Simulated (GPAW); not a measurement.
**1T-HfSTe monolayer: simulated STM images**

Aim: Tersoff-Hamann images of 1T-HfSTe monolayer at several biases.

Calculated with GPAW 26.7.0; GPAW, PAW setups; layer in a repeated cell with vacuum, relaxation of atoms and in-plane cell, in the first sound run; inputs show where later runs differ.

## Step 1: Starting point

The cell holds 3 atoms: 1 Te, 1 Hf and 1 S. Its edges and angles: a = 3.805 Å, b = 3.805 Å, c = 21.479 Å, α = 90.0°, β = 90.0°, γ = 120.0°. Vacuum lies along c.

## Step 2: Relaxation

The atoms are relaxed first, since the surface dipole, and with it the work function, follows the positions of the outer layers.

File run.py:

```python
import json
import numpy as np
from ase import Atoms
from ase.filters import FrechetCellFilter
from ase.optimize import BFGS
from gpaw import GPAW, PW

slab = Atoms(
    ['Te', 'Hf', 'S'],
    positions=[
        [1.90250, 1.09841, 9.00000],
        [0.00000, 0.00000, 11.00614],
        [-0.00000, 2.19682, 12.47924]],
    cell=[[3.805, 0.0, 0.0], [-1.9025, 3.29523, 0.0], [0.0, 0.0, 21.4792]],
    pbc=[True, True, True])

slab.calc = GPAW(mode=PW(600), xc='PBE', kpts={'size': (9, 9, 1), 'gamma': True},
                 occupations={'name': 'fermi-dirac', 'width': 0.05}, nbands='160%',
                 convergence={'density': 1e-05}, maxiter=200,
                 symmetry={'tolerance': 1e-3}, txt='slab.txt')
result = {}
# The in-plane cell is free; stress needs a cell that repeats along all three vectors
path = []
opt = BFGS(FrechetCellFilter(slab, mask=[1, 1, 0, 0, 0, 1]), maxstep=0.2)
opt.attach(lambda: path.append((slab.get_potential_energy(), slab.positions.tolist(), slab.get_forces().tolist())))
result['relaxed'] = bool(opt.run(fmax=0.02, steps=45))
result['path'] = path
result['cell'] = slab.cell.tolist()
print('in-plane lattice', slab.cell.cellpar().round(4)[[0, 1, 5]])
energy = slab.get_potential_energy()
fermi = slab.calc.get_fermi_level()
v = slab.calc.get_electrostatic_potential().mean((0, 1)) - fermi
n = slab.calc.get_pseudo_density().mean((0, 1))
L = slab.cell[2, 2]
z = np.arange(len(v)) * L / len(v)
low, high = slab.positions[:, 2].min(), slab.positions[:, 2].max()
below, above = np.interp([low - 6.8, high + 6.8], z, v)
slopes = [np.interp(x, z, np.gradient(v, z)) for x in (low - 6.8, high + 6.8)]
eps = np.array([[slab.calc.get_eigenvalues(k, s) for k in range(len(slab.calc.get_ibz_k_points()))]
                for s in range(slab.calc.get_number_of_spins())]) - fermi
top, bottom = eps[eps < 0].max(), eps[eps > 0].min()
dipole = slab.get_dipole_moment()[2]
print(f'energy {energy:.4f} eV, Fermi level {fermi:.4f} eV, dipole {dipole:.5f} e A')
print(f'potential 6.8 A off the faces, from the Fermi level: lower {below:.4f} eV, upper {above:.4f} eV')
print(f'slope of the potential there: lower {slopes[0]:.5f}, upper {slopes[1]:.5f} eV/A')
print(f'nearest levels on the mesh: {top:.4f} and {bottom:.4f} eV')
print('magnetic moment', round(slab.get_magnetic_moment(), 3))
result.update(energy=energy, fermi=fermi, dipole=dipole, below=below, above=above, slopes=slopes, edges=[top, bottom],
              z=z.tolist(), v=v.tolist(), n=n.tolist(), positions=slab.positions.tolist(),
              forces=slab.get_forces(apply_constraint=False).tolist(), moments=slab.get_magnetic_moments().tolist())
json.dump(result, open('result.json', 'w'))
```

The run is started by

```bash
> OMP_NUM_THREADS=1 OPENBLAS_NUM_THREADS=1 python run.py
```

The log of the run:

```text
Step          Energy          fmax
BFGS:    0      -18.213233        1.484345
BFGS:    1      -18.271241        1.228533
BFGS:    2      -18.381699        0.331496
BFGS:    3      -18.386393        0.218188
BFGS:    4      -18.390059        0.173499
BFGS:    5      -18.396190        0.201155
BFGS:    6      -18.398544        0.214849
BFGS:    7      -18.400484        0.140809
BFGS:    8      -18.401215        0.055587
BFGS:    9      -18.401390        0.014643
in-plane lattice [  3.8006   3.8006 120.    ]
energy -18.3982 eV, Fermi level -1.3456 eV, dipole -0.01023 e A
potential 6.8 A off the faces, from the Fermi level: lower 4.6671 eV, upper 4.6981 eV
slope of the potential there: lower -0.00656, upper -0.00668 eV/A
nearest levels on the mesh: -0.3908 and 0.0525 eV
magnetic moment 0.0
```

The job ended after 6.5 min (1 thread of Arm Neoverse V2, shared host; peak memory 0.4 GiB).

Numbers from this step:

| Property | Result |
| --- | --- |
| dipole along the normal | -0.01023 e·Å |
| levels nearest the Fermi level on the mesh | -0.3908, 0.05250 eV from the Fermi level |

Table of electrostatic potential energy of an electron (without an applied field's), less the Fermi level, planar mean by z:

| z (Å) | electrostatic potential energy of an electron (without an applied field's), less the Fermi level, planar mean (eV) |
| --- | --- |
| 0 | 4.68 |
| 1 | 4.68 |
| 2 | 4.67 |
| 3 | 4.66 |
| 4 | 4.66 |
| 5 | 4.65 |
| 6 | 4.64 |
| 7 | 4.50 |
| 8 | 2.28 |
| 9 | -16.2 |
| 10 | -3.77 |
| 11 | -16.4 |
| 12 | -10.3 |
| 13 | 0.205 |
| 14 | 4.54 |
| 15 | 4.72 |
| 16 | 4.72 |
| 17 | 4.71 |
| 18 | 4.71 |
| 19 | 4.70 |
| 20 | 4.69 |
| 21 | 4.69 |

Pseudo valence density, planar mean against z:

| z (Å) | pseudo valence density, planar mean (e/Å³) |
| --- | --- |
| 5 | 2.1e-5 |
| 6 | 3.6e-4 |
| 7 | 0.00630 |
| 8 | 0.0979 |
| 9 | 0.132 |
| 10 | 0.287 |
| 11 | 0.848 |
| 12 | 0.408 |
| 13 | 0.199 |
| 14 | 0.0113 |
| 15 | 4.7e-4 |
| 16 | 2.1e-5 |

The relaxation lowered the energy of the cell by 0.189 eV (energies extrapolated to zero smearing; the optimiser's log prints free energies). The largest force left on a free atom is 0.015 eV/Å.

## Step 3: The slab's potential

The work function is the vacuum plateau of the electrostatic potential less the Fermi level; a dipole layer lets the two faces have plateaus of their own.

This step: GPAW, PAW setups; slab in vacuum (GPAW 26.7.0).

The cell differs from the one that the last finished run ended in (c 21.479 → 21.203 Å).

File run.py:

```python
import json
import numpy as np
from ase import Atoms
from ase.dft.stm import STM
from gpaw import GPAW, PW

slab = Atoms(
    ['Te', 'Hf', 'S'],
    positions=[
        [1.90029, 1.09713, 9.00000],
        [-0.00000, -0.00000, 10.90395],
        [-0.00000, 2.19427, 12.20298]],
    cell=[[3.80058, 0.0, 0.0], [-1.90029, 3.2914, 0.0], [0.0, 0.0, 21.203]],
    pbc=[True, True, False])

slab.calc = GPAW(mode=PW(400), xc='PBE', kpts={'size': (9, 9, 1), 'gamma': True},
                 occupations={'name': 'fermi-dirac', 'width': 0.05}, nbands='160%',
                 convergence={'density': 1e-05}, maxiter=200,
                 poissonsolver={'dipolelayer': 'xy'},
                 symmetry={'tolerance': 1e-3}, txt='slab.txt')
result = {}
energy = slab.get_potential_energy()
fermi = slab.calc.get_fermi_level()
v = slab.calc.get_electrostatic_potential().mean((0, 1)) - fermi
n = slab.calc.get_pseudo_density().mean((0, 1))
L = slab.cell[2, 2]
z = np.arange(len(v)) * L / len(v)
low, high = slab.positions[:, 2].min(), slab.positions[:, 2].max()
below, above = np.interp([low - 6.8, high + 6.8], z, v)
slopes = [np.interp(x, z, np.gradient(v, z)) for x in (low - 6.8, high + 6.8)]
eps = np.array([[slab.calc.get_eigenvalues(k, s) for k in range(len(slab.calc.get_ibz_k_points()))]
                for s in range(slab.calc.get_number_of_spins())]) - fermi
top, bottom = eps[eps < 0].max(), eps[eps > 0].min()
dipole = slab.get_dipole_moment()[2]
print(f'energy {energy:.4f} eV, Fermi level {fermi:.4f} eV, dipole {dipole:.5f} e A')
print(f'potential 6.8 A off the faces, from the Fermi level: lower {below:.4f} eV, upper {above:.4f} eV')
print(f'slope of the potential there: lower {slopes[0]:.5f}, upper {slopes[1]:.5f} eV/A')
print(f'nearest levels on the mesh: {top:.4f} and {bottom:.4f} eV')
print('magnetic moment', round(slab.get_magnetic_moment(), 3))
result.update(energy=energy, fermi=fermi, dipole=dipole, below=below, above=above, slopes=slopes, edges=[top, bottom],
              z=z.tolist(), v=v.tolist(), n=n.tolist(), positions=slab.positions.tolist(),
              forces=slab.get_forces(apply_constraint=False).tolist(), moments=slab.get_magnetic_moments().tolist())

# Images need the states of the whole zone, up to time reversal
slab.calc = slab.calc.fixed_density(symmetry={'point_group': False}, txt='states.txt', nbands='220%',
                                    convergence={'bands': 'CBM+0.8'})
stm = STM(slab)
result['stm'] = []
for bias in [-0.5, 0.5]:
    height = high + 3.0
    current = stm.get_averaged_current(bias, height)
    x, y, h = stm.scan(bias, current)
    i, f = divmod(height / L * stm.ldos.shape[2], 1)
    I = abs((1 - f) * stm.ldos[:, :, int(i)] + f * stm.ldos[:, :, int(i) + 1])
    print(f'bias {bias} V: mean current at 3.0 A {current:.4e}, corrugation {np.ptp(h):.4f} A')
    result['stm'].append(dict(bias=bias, current=current, h=(h - high).tolist(), I=I.tolist()))
json.dump(result, open('result.json', 'w'))
```

The log of the run:

```text
energy -18.3742 eV, Fermi level -1.3026 eV, dipole -0.00788 e A
potential 6.8 A off the faces, from the Fermi level: lower 4.6295 eV, upper 4.7378 eV
slope of the potential there: lower 0.00005, upper -0.00006 eV/A
nearest levels on the mesh: -0.3912 and 0.0526 eV
magnetic moment 0.0
bias -0.5 V: mean current at 3.0 A 3.1191e-08, corrugation 15.3454 A
bias 0.5 V: mean current at 3.0 A 9.0764e-06, corrugation 0.5398 A
```

Wall time 93 s (1 thread); peak memory 0.37 GiB.

Numbers from this step:

```
dipole along the normal                    : -0.007877 e·Å
levels nearest the Fermi level on the mesh : -0.3912, 0.05256 eV from the Fermi level
upper work function                        : 4.738 eV
lower work function                        : 4.630 eV
corrugation 0.5                            : 0.5398 Å
```

Electrostatic potential energy of an electron (without an applied field's), less the Fermi level, planar mean against z:

| z (Å) | electrostatic potential energy of an electron (without an applied field's), less the Fermi level, planar mean (eV) |
| --- | --- |
| 0 | 4.68 |
| 1 | 4.63 |
| 2 | 4.63 |
| 3 | 4.63 |
| 4 | 4.63 |
| 5 | 4.63 |
| 6 | 4.62 |
| 7 | 4.43 |
| 8 | 1.30 |
| 9 | -17.2 |
| 10 | -3.82 |
| 11 | -16.1 |
| 12 | -12.3 |
| 13 | 1.64 |
| 14 | 4.60 |
| 15 | 4.73 |
| 16 | 4.74 |
| 17 | 4.74 |
| 18 | 4.74 |
| 19 | 4.74 |
| 20 | 4.74 |
| 21 | 4.71 |

The pseudo valence density, planar mean by z:

| z (Å) | pseudo valence density, planar mean (e/Å³) |
| --- | --- |
| 0.00 | 0 |
| 0.65 | 0 |
| 1.08 | 0 |
| 1.73 | 0 |
| 2.16 | 0 |
| 2.81 | 0 |
| 3.46 | 0 |
| 3.89 | 0 |
| 4.54 | 9.1e-6 |
| 5.19 | 5.0e-5 |
| 5.63 | 1.7e-4 |
| 6.27 | 0.00111 |
| 6.71 | 0.00383 |
| 7.36 | 0.0244 |
| 8.01 | 0.132 |
| 8.44 | 0.259 |
| 9.09 | 0.118 |
| 9.74 | 0.304 |
| 10.17 | 0.304 |
| 10.82 | 0.826 |
| 11.25 | 0.638 |
| 11.90 | 0.404 |
| 12.55 | 0.310 |
| 12.98 | 0.157 |
| 13.63 | 0.0236 |
| 14.28 | 0.00300 |
| 14.71 | 7.7e-4 |
| 15.36 | 1.0e-4 |
| 15.79 | 2.6e-5 |
| 16.44 | 3.8e-6 |
| 17.09 | 0 |
| 17.52 | 0 |
| 18.17 | 0 |
| 18.82 | 0 |
| 19.26 | 0 |
| 19.90 | 0 |
| 20.34 | 0 |
| 20.99 | 0 |

Tip height over the top atom over a1 and a2. Sample bias 0.5 V, constant current at the mean current 3.0 Å over the top atom.

Values in Å, 12 rows by 16 columns, each cell a mean:
```
2.74 2.79 2.86 2.93 3.01 3.07 3.11 3.13 3.12 3.10 3.06 2.98 2.91 2.84 2.77 2.73
2.80 2.87 2.95 3.04 3.10 3.15 3.18 3.19 3.17 3.13 3.08 3.00 2.91 2.83 2.77 2.75
2.90 2.98 3.07 3.14 3.19 3.23 3.24 3.23 3.19 3.14 3.07 2.98 2.90 2.83 2.79 2.82
2.97 3.06 3.13 3.19 3.24 3.26 3.26 3.23 3.18 3.12 3.05 2.95 2.87 2.82 2.82 2.88
3.04 3.11 3.17 3.22 3.24 3.25 3.23 3.19 3.13 3.07 2.98 2.90 2.84 2.83 2.87 2.94
3.06 3.12 3.16 3.20 3.21 3.20 3.17 3.13 3.07 2.99 2.92 2.86 2.83 2.85 2.90 2.97
3.05 3.09 3.12 3.13 3.13 3.11 3.08 3.03 2.96 2.89 2.84 2.82 2.82 2.86 2.91 2.98
3.00 3.03 3.05 3.06 3.05 3.02 2.98 2.93 2.88 2.84 2.81 2.80 2.82 2.85 2.90 2.94
2.91 2.92 2.92 2.92 2.91 2.89 2.86 2.84 2.83 2.82 2.81 2.81 2.82 2.83 2.86 2.88
2.83 2.84 2.84 2.83 2.82 2.82 2.83 2.84 2.85 2.86 2.86 2.85 2.83 2.82 2.82 2.82
2.75 2.75 2.75 2.77 2.81 2.85 2.89 2.92 2.94 2.94 2.93 2.90 2.86 2.82 2.78 2.75
2.72 2.73 2.76 2.82 2.88 2.94 2.99 3.02 3.03 3.02 2.99 2.94 2.89 2.83 2.77 2.73
```
Columns: a1 from 0 to 0.944; rows upwards: a2 from 0 to 0.944.

Local density of states summed over the bias window over a1 and a2. Sample bias 0.5 V, constant height 3.0 Å over the top atom.

Ten even steps from '0' (0.46 × 1e-5 arbitrary) to '9' (1.91 × 1e-5 arbitrary):
```
000123445544321000
001234566654321000
012346777764321000
123467898764321000
234679999764321001
245789998754211011
346799997643211112
356789876532111112
356777765322111122
345666543221111122
344444432211111122
233333221111111112
222222111111111111
111111111111111111
000000011111111000
000000111222111000
000001122222211000
000012233333221000
```
Columns: a1 from 0 to 0.944; rows upwards: a2 from 0 to 0.944.

The potential is flat to 5.5e-5 eV/Å where it is read, so the vacuum is wide enough. At -0.5 V the search found no usable constant-current contour near the set height, so the printed corrugation is no image; it is left out.

## Step 4: Summary of results

| Item | Value |
| --- | --- |
| work function, upper and lower face | 4.738 and 4.630 eV |
| dipole along the normal | -0.00788 e Å |
| corrugation at 0.5 V | 0.540 Å |

**Reading.** At 0.5 V the tip height varies by 0.54 Å over the cell. Negative sample bias images filled states, positive bias empty ones. The two faces differ by 0.11 eV, the step that the slab's dipole makes (e p/(ε0 A) gives 0.11 eV), so the dipole layer is needed. The images are of Tersoff-Hamann type: an s-wave tip, no tip-sample forces, heights closer than in a microscope. The relaxation of atoms and cell ran in a fully periodic cell without the dipole layer, so the atoms of this polar layer felt a small spurious field. A level lies at the Fermi level, so the layer came out without a gap at this level of theory, however far the next level lies. The layer's cell and atoms come from the relaxation; spin-orbit coupling and temperature are left out.

[Logs are printed without paths, hosts, clocks, repeated set-up lines and the standing remarks that a program may print on its own settings, such as how far it seeks lower states.]

[Hosts, paths, dates, database ids (printed as entryN), source tags and the programs' standing remarks are cut or masked in the printed files.]
